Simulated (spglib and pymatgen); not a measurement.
```cif
data_Ge4Lu2Ni4
_chemical_formula_sum 'Lu2 Ni4 Ge4'
_space_group_name_H-M_alt 'I4/mmm'
_space_group_IT_number 139
_space_group_name_Hall '-I 4 2'
_cell_length_a 3.98585
_cell_length_b 3.98585
_cell_length_c 9.67099
_cell_angle_alpha 90.000
_cell_angle_beta 90.000
_cell_angle_gamma 90.000
loop_
_atom_site_label
_atom_site_type_symbol
_atom_site_symmetry_multiplicity
_atom_site_Wyckoff_symbol
_atom_site_fract_x
_atom_site_fract_y
_atom_site_fract_z
_atom_site_occupancy
Lu1 Lu 2 a 0.00000 0.00000 0.00000 1
Ni1 Ni 4 d 0.00000 0.50000 0.25000 1
Ge1 Ge 4 e 0.00000 0.00000 0.37291 1
```

### Question
Which lines does a powder of this crystal give with Cu Kα radiation (λ = 1.54184 Å)?

### Answer
Simulated powder pattern, Cu Kα, λ = 1.54184 Å (kinematic, ideal powder, no thermal factors, no anomalous dispersion; the 30 strongest lines at most, above 1 %, up to 2θ = 90°):

| 2θ (°) | I/Imax (%) | hkl |
|---|---|---|
| 18.35 | 2.0 | (002) |
| 24.15 | 15 | (101) |
| 31.75 | 31 | (110) |
| 35.83 | 97 | (103) |
| 36.91 | 100 | (112) |
| 37.19 | 6.6 | (004) |
| 45.51 | 63 | (200) |
| 49.47 | 1.1 | (202) |
| 49.68 | 4.5 | (114) |
| 52.18 | 4.5 | (211) |
| 52.59 | 30 | (105) |
| 59.23 | 46 | (213) |
| 60.17 | 6.4 | (204) |
| 66.33 | 20 | (220) |
| 66.87 | 19 | (116) |
| 72.05 | 24 | (215) |
| 75.41 | 5.8 | (310) |
| 77.75 | 10 | (303) |
| 78.41 | 21 | (312) |
| 78.57 | 2.9 | (224) |
| 79.24 | 5.9 | (008) |
| 87.22 | 1.2 | (314) |
| 87.88 | 4.1 | (118) |
| 89.16 | 1.2 | (321) |
| 89.49 | 7.0 | (305) |

Structure: Materials Project mp-13399, relaxed with DFT. Analysis: spglib and pymatgen, 0.01 Å.
